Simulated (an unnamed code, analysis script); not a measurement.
**From energies to an anisotropy constant: YCrO4**

Spin–orbit runs give the energy of YCrO4 for a few directions of the moments. Turn them into an anisotropy constant by hand, and predict a withheld direction.

Method: PBEsol, PAW set soft_1 (files made for PBE), in the unnamed code.

## (1) Starting point

The structure is tetragonal, space group I4_1/amd (No. 141). Conventional cell: a = 7.112 Å, b = 7.112 Å, c = 6.251 Å, α = 90.00°, β = 90.00°, γ = 90.00°. Y has 8 O at 2.32 to 2.45 Å nearest. Cr has 4 O at 1.67 Å nearest. Nearest to O lie 1 Cr at 1.67 Å and 2 Y at 2.32 to 2.45 Å. Farther neighbours and most contacts between anions are not listed.

Coordinates:

```
Y Cr O
1.0
    -3.55600    3.55600    3.12550
     3.55600   -3.55600    3.12550
     3.55600    3.55600   -3.12550
Y Cr O
2 2 8
Direct
  0.00000 0.00000 0.00000
  0.75000 0.25000 0.50000
  0.50000 0.50000 0.00000
  0.25000 0.75000 0.50000
  0.51400 0.33200 0.18200
  0.08200 0.40000 0.31800
  0.15000 0.33200 0.81800
  0.08200 0.76400 0.68200
  0.23600 0.91800 0.31800
  0.66800 0.48600 0.81800
  0.60000 0.91800 0.68200
  0.66800 0.85000 0.18200
```

The cell of this run holds 12 atoms, 2 of them with a starting moment; values «a cell» refer to the cell of the run in question.

## (2) One of the runs

The input, input.yaml:

```yaml
crystal:
  lattice:
    - [-3.556, 3.556, 3.1255]
    - [3.556, -3.556, 3.1255]
    - [3.556, 3.556, -3.1255]
  atoms:
    - { symbol: "Y", position: [0.0, 0.0, 0.0] }
    - { symbol: "Y", position: [0.75, 0.25, 0.5] }
    - { symbol: Cr, position: [0.5, 0.5, 0.0], spin: 0.69, spin_axis: [0.0, 0.0, 1.0] }
    - { symbol: Cr, position: [0.25, 0.75, 0.5], spin: 0.69, spin_axis: [0.0, 0.0, 1.0] }
    - { symbol: O, position: [0.514, 0.332, 0.182] }
    - { symbol: O, position: [0.082, 0.4, 0.318] }
    - { symbol: O, position: [0.15, 0.332, 0.818] }
    - { symbol: O, position: [0.082, 0.764, 0.682] }
    - { symbol: O, position: [0.236, 0.918, 0.318] }
    - { symbol: O, position: [0.668, 0.486, 0.818] }
    - { symbol: O, position: [0.6, 0.918, 0.682] }
    - { symbol: O, position: [0.668, 0.85, 0.182] }
kpoints:
  mp_grid: { grid: [8, 8, 8] }
hamiltonian:
  xc: pbesol
  pseudopotentials: { kind: paw_fr, paw: { folder: soft_1 }, xc_functional: pbe }
scf:
  occupations: { method: fermi_dirac, width: 0.05 }
  max_iter: 120
  convergence: { dr2_threshold: 1.0e-08 }
  lower_state_search: "off"
basis:
  ecutwfc: 420.0
magnetization:
  noncollinear: true
  spin_orbit: true
output:
  hubbard: { sites: [{ species: Cr, l: d }, { species: "Y", l: d }] }
```

Run with:

```sh
$ dft run input.yaml --threads 1 --pin off --max-ram 2560MiB --backend cpu --events-out ev --progress --plain --runs-dir out
```

Numbers of over 12 decimals in the logs are rounded to 6 here.

What it wrote:

```text
Engine: dft, x86_64-unknown-linux-gnu
Pseudopotentials: kind: paw_fr
Pseudopotential: Y, paw, valence charge 11, recommended cutoff 420 eV (normal), soft_1/Y.paw
Pseudopotential: Cr, paw, valence charge 14, recommended cutoff 420 eV (normal), soft_1/Cr.paw
Pseudopotential: O, paw, valence charge 6, recommended cutoff 420 eV (normal), soft_1/O.paw
Functional definition: PBEsol
[...]
Cr3 d_3D: site group D2d (-42m)
  Cr3 d_3D spinor Tr n = 4.5046  λ = 0.322 0.350 0.385 0.396 0.399 0.417 0.425 0.428 0.631 0.752  [z2 1.00 (E 1.00) E1/2(1.00) | xy 1.00 (E 1.00) E3/2(1.00) | 6× xz 0.33 (T2 1.00) E3/2(0.67) | xy 1.00 (E 1.00) E3/2(1.00) | z2 1.00 (E 1.00) E1/2(1.00)]
  Tr n, λ and their labels are of the run-group-symmetrised matrices; stabiliser: 16 of 32 elements of G0×{1,Θ} (closed), max defect 2.0e-15 at τ = 4.2e-3
[key lines of the parts left out:]
SCF converged after 18 iterations
Magnetization: |M| = 1.9827 μB,  M = (+0.0000, +0.0000, +1.9827) μB
Free energy (F): -18788.591769 eV
Fermi energy:    8.978103 eV
```

Run time: 10 min. Hardware: 1 thread of Intel Xeon Platinum 8259CL at 2.50GHz (Skylake/Cascade Lake), shared host; peak memory 2 GiB.

## (3) The energies

The runs differ in the direction of the moments alone; energies count from the first direction, for a cell with a net spin moment of 1.98 μB.

| moments | E on 6×6×6 (meV) | E on 8×8×8 (meV) |
| --- | --- | --- |
| [001] | 0.0 | 0 |
| [100] | 0.0511 | 0.0512 |
| [110] | ? | ? |

Wanted: E on 8×8×8 for the direction «[110]».

## (4) The model

With one unique axis the lowest term is E = K₁ sin²θ, θ measured from the first direction, and it does not tell directions within the plane apart. So K₁ = 0.0512 meV a cell, and the second direction in the plane should cost the same, 0.0512 meV.

## (5) In the units of magnets

The cell holds 158.1 Å³, and 1 meV/Å³ is 160.2 MJ/m³, so K₁ = 0.0512/158.1 × 160.2 = 0.0519 MJ/m³. One μB in 1 Å³ gives μ₀M = 11.654 T, so the spin moment makes μ₀M = 1.98/158.1 × 11.654 = 0.146 T. The field that turns the moments into the hard direction is B_A = 2K₁/M = 2 × 0.0512/(1.98 × 0.05788) = 0.892 T, and the hardness parameter is κ = √(μ₀K₁)/μ₀M = √(1.2566 × 0.0519)/0.146 = 1.7.

## (6) Outcome

```json
{
 "K₁": "0.0512 meV a cell",
 "predicted": "0.0512 meV",
 "computed": "0.0512 meV",
 "K₁ a volume": "0.0519 MJ/m³"
}
```

The model predicts 0.0512 meV, and the run gave 0.0512 meV. Symmetry removes or nearly removes differences within the plane here, so the agreement tests the runs rather than the form. From the coarser mesh to the finer, E([100]) goes from 0.0511 to 0.0512 meV; over all meshes run it spans 0.051 to 0.051 meV. A permanent magnet needs κ > 1 at its working temperature; here κ = 1.7 without spin fluctuations and without the orbital moment. These are free energies at a smearing of 0.05 eV; extrapolated to zero smearing, E([100]) is 0.0588 meV in place of 0.0512. All of this holds for the ferromagnetic order; whether the real compound orders so is not tested. Without a U, semilocal functionals delocalise the d or f electrons of such compounds, which shrinks moments, overestimates superexchange, narrows or closes the gap and can change the order. Energies are free energies at a smearing of 0.05 eV, and with partly filled levels differences shift, at times strongly, as the smearing goes to zero. In doubt: the program's search for lower states was switched off, so a lower magnetic state than those reached may exist.

[Logs and program files are shortened in this print: banners, set-up blocks, solver, clock and traceback lines can be left out without a mark of their own.]

[Logs are printed without paths, hosts, clocks, repeated set-up lines and the standing remarks that a program may print on its own settings, such as how far it seeks lower states.]

[Hosts, paths, dates, database ids (printed as entryN), source tags and the programs' standing remarks are cut or masked in the printed files.]
